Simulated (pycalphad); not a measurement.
CALPHAD calculation (pycalphad, COST 507 light-alloy database (1999)), 1 atm. The database dates from 1999; later assessments differ in places, in temperatures and in the compounds included. The system is extrapolated from its subsystems; higher-order compounds may be missing. Phase fractions are per mole of atoms.

### Question
Give the equilibrium state of Mg-7.35Mn-2.24Cr (at.%) at 1077 °C.

### Answer
liquid, fraction 0.934, with 3.2 Mn, 0.02 Cr at.%; bcc, fraction 0.066, with 66.2 Mn, 33.8 Cr at.%.

### Question
Give the equilibrium state of Mg-7.35Mn-2.24Cr (at.%) at 402 °C.

### Answer
hcp, fraction 0.905, with 0.13 Mn, <0.01 Cr at.%; SIGMA, fraction 0.095, with 76.3 Mn, 23.7 Cr at.%.

Database names, with the compositions (at.%) that they take in these runs: SIGMA: Mn 72-77 Cr 23-28.
